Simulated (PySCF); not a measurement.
Gas-phase reaction: Ag₃Cl₃ + 6 H = 3 AgH + 3 HCl

Energies from PySCF, thermal terms from the rigid-rotor harmonic-oscillator model, ideal gas at 1 bar. † marks an energy on the PBE0/def2-TZVP geometry and frequencies; other levels use their own. MP2 and CCSD(T) freeze the core. Open shells (unrestricted): H (multiplicity 2); the rest are closed-shell singlets. Ag: scalar-relativistic def2 core potential, no spin-orbit coupling. MP2 isn't extrapolated to the basis-set limit; its ΔH°(298 K) is -391.5 kJ in def2-SVP and -524.3 kJ in def2-TZVPP. CCSD(T) isn't extrapolated to the basis-set limit. The harmonic model lacks anharmonicity and excited electronic states, which grow with temperature; levels with a mode under 35 cm⁻¹ are left out. Soft modes under 120 cm⁻¹ make the harmonic entropy rough for Ag₃Cl₃. Warning, large T1 diagnostic: AgH (CCSD(T)/def2-SVP†).

| level | ΔE electronic, kJ | ΔH°(298 K), kJ | ΔS°(298 K), J/K | ΔG°(600 K), kJ |
|---|---|---|---|---|
| BLYP/def2-TZVP† | -806 | -747 | 34 | -758 |
| CCSD(T)/def2-SVP† | -555 | -496 | 34 | -508 |
| M06-2X/def2-TZVP† | -600 | -541 | 34 | -553 |
| MP2/def2-SVP† | -450 | -392 | 34 | -403 |
| PBE/def2-SVP | -633 | -575 | 34 | -587 |
| PBE0/def2-SVP† | -599 | -540 | 34 | -551 |
ΔH° is lowest at BLYP/def2-TZVP† and highest at MP2/def2-SVP†. No reference value is set beside these.
